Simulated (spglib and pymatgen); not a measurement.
# Tm8In3Co: one structure

```cif
data_Co2In6Tm16
_chemical_formula_sum 'Tm16 In6 Co2'
_space_group_name_H-M_alt 'P63mc'
_space_group_IT_number 186
_space_group_name_Hall 'P 6c -2c'
_cell_length_a 10.14565
_cell_length_b 10.14565
_cell_length_c 6.91152
_cell_angle_alpha 90.000
_cell_angle_beta 90.000
_cell_angle_gamma 120.000
loop_
_atom_site_label
_atom_site_type_symbol
_atom_site_symmetry_multiplicity
_atom_site_Wyckoff_symbol
_atom_site_fract_x
_atom_site_fract_y
_atom_site_fract_z
_atom_site_occupancy
Tm1 Tm 6 c 0.07155 0.53577 0.01265 1
Tm2 Tm 6 c 0.35742 0.17871 0.22041 1
Tm3 Tm 2 b 0.33333 0.66667 0.40420 1
Tm4 Tm 2 a 0.00000 0.00000 0.00102 1
In1 In 6 c 0.16307 0.32613 0.26172 1
Co1 Co 2 b 0.66667 0.33333 0.28950 1
```

Which lines does a powder of this crystal give with Fe Kα radiation (λ = 1.93735 Å)?

Simulated powder pattern, Fe Kα, λ = 1.93735 Å (kinematic, ideal powder, no thermal factors, no anomalous dispersion; the 30 strongest lines at most, above 1 %, up to 2θ = 90°):

| 2θ (°) | d (Å) | I/Imax (%) | hkl |
|---|---|---|---|
| 30.29 | 3.708 | 5.2 | (2 0 -2 1) |
| 37.76 | 2.993 | 39 | (2 1 -3 1) |
| 39.65 | 2.856 | 21 | (1 1 -2 2) |
| 41.79 | 2.716 | 100 | (2 0 -2 2) |
| 42.10 | 2.697 | 21 | (3 0 -3 1) |
| 44.90 | 2.536 | 92 | (2 2 -4 0) |
| 46.84 | 2.437 | 3.9 | (3 1 -4 0) |
| 47.72 | 2.395 | 6.3 | (2 1 -3 2) |
| 51.39 | 2.234 | 7.5 | (3 0 -3 2) |
| 51.53 | 2.229 | 8.2 | (1 0 -1 3) |
| 56.55 | 2.045 | 5.9 | (2 2 -4 2) |
| 56.69 | 2.040 | 4.0 | (2 0 -2 3) |
| 60.08 | 1.935 | 4.3 | (3 2 -5 1) |
| 63.00 | 1.854 | 17 | (4 0 -4 2) |
| 63.24 | 1.848 | 6.0 | (4 1 -5 1) |
| 68.20 | 1.728 | 7.1 | (0004) |
| 69.33 | 1.703 | 8.3 | (5 0 -5 1) |
| 69.90 | 1.691 | 3.3 | (3 3 -6 0) |
| 70.59 | 1.677 | 10 | (4 1 -5 2) |
| 70.71 | 1.674 | 4.3 | (3 1 -4 3) |
| 75.73 | 1.578 | 4.3 | (5 1 -6 0) |
| 76.40 | 1.566 | 3.4 | (5 0 -5 2) |
| 79.25 | 1.519 | 9.0 | (3 3 -6 2) |
| 79.36 | 1.517 | 15 | (3 2 -5 3) |
| 80.67 | 1.497 | 10 | (4 2 -6 2) |
| 82.83 | 1.464 | 9.2 | (6 0 -6 0) |
| 85.43 | 1.428 | 15 | (2 2 -4 4) |
| 86.49 | 1.414 | 3.5 | (4 3 -7 1) |
| 86.82 | 1.410 | 4.3 | (3 1 -4 4) |
| 89.27 | 1.379 | 7.8 | (5 2 -7 1) |

Structure: Materials Project mp-1192642, relaxed with DFT. (spglib and pymatgen; tolerance 0.01 Å.)
